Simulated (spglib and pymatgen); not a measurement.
## CsCaH₃ in Pm-3m

Space group Pm-3m (No. 221); a = b = c = 4.6212 Å, α = β = γ = 90.00°

```tsv
atom	site	symmetry	x	y	z
Cs	1a	m-3m	0.0000	0.0000	0.0000
Ca	1b	m-3m	0.5000	0.5000	0.5000
H	3c	4/mm.m	0.0000	0.5000	0.5000
```

In the conventional cell, repeated periodically, the H atom at (0.0000, 0.5000, 0.5000) of the first cell is replaced by Sc; no atom relaxes.

Which space group has the crystal after this change?

Tetragonal, point group 4/mmm (order 16, from 48), Pearson symbol tP5. (No energy is implied.) Sites in one of the equivalent settings:

Space group P4/mmm (No. 123); a = b = c = 4.621 Å, α = β = γ = 90.00°

| atom | site | symmetry | x | y | z |
|---|---|---|---|---|---|
| Cs | 1a | 4/mmm | 0.0000 | 0.0000 | 0.0000 |
| Ca | 1d | 4/mmm | 0.5000 | 0.5000 | 0.5000 |
| H | 2e | mmm. | 0.0000 | 0.5000 | 0.5000 |
| Sc | 1c | 4/mmm | 0.5000 | 0.5000 | 0.0000 |

The structure is the DFT-relaxed one (GGA, GGA+U or r2SCAN) of Materials Project entry mp-644203. (spglib and pymatgen; tolerance 0.01 Å.)
